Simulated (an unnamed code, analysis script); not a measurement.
Records of electronic-structure calculations.

**FeGe: how near to magnetism**

Symmetry: P6/mmm, No. 191, hexagonal system. Conventional cell: a = 4.998 Å, b = 4.998 Å, c = 4.116 Å, α = 90.00°, β = 90.00°, γ = 120.00°. Fe has 4 Fe at 2.50 Å and 6 Ge at 2.50 to 2.51 Å nearest. Nearest to Ge lie 6 Fe at 2.50 Å. Nearest to Ge lie 6 Fe at 2.51 Å. Farther neighbours are not listed.

```xyz
6
Lattice="4.9976 0.0000 0.0000 -2.4988 4.3281 0.0000 0.0000 0.0000 4.1158" Properties=species:S:1:pos:R:3 pbc="T T T"
Fe    2.4988    0.0000    0.0000
Fe    1.2494    2.1640    0.0000
Fe   -1.2494    2.1640    0.0000
Ge    0.0000    0.0000    0.0000
Ge    0.0000    2.8854    2.0579
Ge    2.4988    1.4427    2.0579
```

| Quantity | Value |
| --- | --- |
| method | PBE, PAW set soft_1; collinear runs at fixed total moment and in a field on the spins (and 4 further levels or steps) |
| program | unnamed code and analysis script 1 |
| settings of one run | cutoff 420 eV, 9×9×9 k-mesh, Fermi-Dirac occupations, smearing width 0.05 eV |
| notes | In doubt: warnings of the run leave room for a lower electronic state (unnamed code, analysis script), so energies may not be the lowest and differences between runs may mislead. The program’s warnings: minimisation memory short. In doubt: the program’s search for lower states was switched off, so a lower magnetic state than those reached may exist. |
| state of the free run | ferromagnetic |
| net moment of the free run | 4.19 μB |
| energy of the free run from the state without spin | -772 meV a cell |
| lowest of the fixed moments tried | M = 4.234 μB, -772 meV |
| dM/dB between 0 and 300 T | 0.341 μB a cell per 1000 T |

At this level the system is magnetic: the free run keeps 1.49 μB on the largest site. No other order was typed. Among the fixed moments, E(M) falls 772 meV below the state without spin and is lowest near 4.234 μB on this grid.

Measured cost of this study's runs, whether or not they are used above (unnamed code, FeGe, 6 atoms, cutoff 420 eV), on shared hosts:

| run | level | k-mesh | hardware | runs | wall time |
| --- | --- | --- | --- | --- | --- |
| SCF | PBE, spin-polarised | 8×8×8 | 2 threads of Arm Neoverse V2 | 1 | 33 s |
| SCF, from a saved state | PBE, spin-polarised | 9×9×9 | 2 threads of Arm Neoverse V2 | 1 | 18 s |
| SCF | PBE | 9×9×9 | 1 thread of Arm Neoverse V2 | 2 | 19 s each |
| SCF (stopped at its time limit) | PBE, spin-polarised | 9×9×9 | 1 thread of Arm Neoverse V2 | 1 | 5.5 min |
| SCF | PBE, spin-polarised | 9×9×9 | 1 thread of Arm Neoverse V2 | 12 | 37 s to 4.4 min each |

Each time is that of one step. Some steps read the files of earlier runs, which need not all be listed here.

[Logs and program files are shortened in this print: banners, set-up blocks, solver, clock and traceback lines can be left out without a mark of their own.]

[Logs are printed without paths, hosts, clocks, repeated set-up lines and the standing remarks that a program may print on its own settings, such as how far it seeks lower states.]

[Hosts, paths, dates, database ids (printed as entryN), source tags and the programs' standing remarks are cut or masked in the printed files.]
